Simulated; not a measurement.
Dissociation curve of SMILES C[SeH]. The C1–Se5 bond (C1 also carries H, H, H; Se5 carries H) is varied alone, starting from the PBE0/def2-TZVP optimised geometry.

Levels: UCCSD(T) = CCSD(T) on UHF/cc-pVDZ, cores with 3d frozen run with an electronic-structure code; MRCISD+Q = FIC MRCISD+Q on CASSCF(2,2)/cc-pVDZ, cores with 3d frozen.

Energies relative to the lowest point of each curve near equilibrium, in kJ/mol:

```tsv
R / Å	UCCSD(T)
1.66	135.2
1.73	72.0
1.81	28.2
1.98	0.0
2.06	5.4
2.61	143.0
3.21	262.2
3.52	279.7
3.92	287.1
4.33	289.8
5.33	291.6
5.85	291.8
```

Q: Predict the corresponding MRCISD+Q column.

A: 1.66: 135.7; 1.73: 72.4; 1.81: 28.5; 1.98: 0.0; 2.06: 5.3; 2.61: 134.0; 3.21: 240.7; 3.52: 265.4; 3.92: 279.8; 4.33: 285.3; 5.33: 288.3; 5.85: 288.5 (kJ/mol).

The unrestricted determinant behind UCCSD(T) is spin-contaminated at 2.45 to 6.86 Å (<S²> up to 1.0, against 0.00 for a pure singlet).
